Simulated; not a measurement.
A run for the program: U-r2SCAN/cc-pVTZ on CHF3 (SMILES FC(F)F), a point of a bond scan (R = 4.289 Å).

Input for the program:
```yaml
crystal:
  periodic: [false, false, false]
  atoms:
    - {symbol: F, position_ang: [3.55020438, -1.93340149, -1.07231943]}
    - {symbol: C, position_ang: [0.00642121, 0.02741019, 0.33826931]}
    - {symbol: F, position_ang: [-1.05857462, -0.68586080, -0.05315646]}
    - {symbol: F, position_ang: [-0.06256475, 1.24010295, -0.22812539]}
    - {symbol: H, position_ang: [0.02704591, 0.11545069, 1.42477780]}
basis:
  gaussian:
    orbitals: cc-pVTZ
hamiltonian:
  xc: {name: r2SCAN}
magnetization: {spin_polarized: true, initial_magnetization: 0}
```

The head of its log:

```
WARN dft: RAYON_NUM_THREADS=1 ignored (pool sized by the plan → 1); use --threads N
Functional definition: r2SCAN
integrals: 0.03 GiB planned
662 factors; their error is unknown
mean field: 0.41 GiB planned
mean field evaluation 1: about -9188.3102 eV, gradient 4.2e1 eV
mean field evaluation 2: about -8756.2209 eV, gradient 1.6e2 eV
```

Give the final energy of this run.

-338.0341 hartree. Its determinant has ⟨S²⟩ = 0.87, a mixture of spin states.
